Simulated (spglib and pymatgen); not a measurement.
```
Sm(CoSi)2
1.0
   -1.94656     1.94656     4.92327
    1.94656    -1.94656     4.92327
    1.94656     1.94656    -4.92327
Sm Co Si
1 2 2
Direct
  0.00000   0.00000   0.00000
  0.25000   0.75000   0.50000
  0.75000   0.25000   0.50000
  0.63236   0.63236   0.00000
  0.36764   0.36764   0.00000
```

**Question.** Determine the space group and list the independent atoms.

**Answer.** Tetragonal, point group 4/mmm, Pearson symbol tI10; the primitive cell holds 5 atoms. Sites, in one of the equivalent choices of origin:

Space group I4/mmm (No. 139); a = 3.8931 Å, b = 3.8931 Å, c = 9.8465 Å, α = 90.00°, β = 90.00°, γ = 90.00°

```csv
atom,site,symmetry,x,y,z
Sm,2a,4/mmm,0.0000,0.0000,0.0000
Co,4d,-4m2,0.0000,0.5000,0.2500
Si,4e,4mm,0.0000,0.0000,0.3676
```

Coordinates from mp-15968 of the Materials Project (computed, not measured). Worked out with spglib and pymatgen to 0.01 Å.
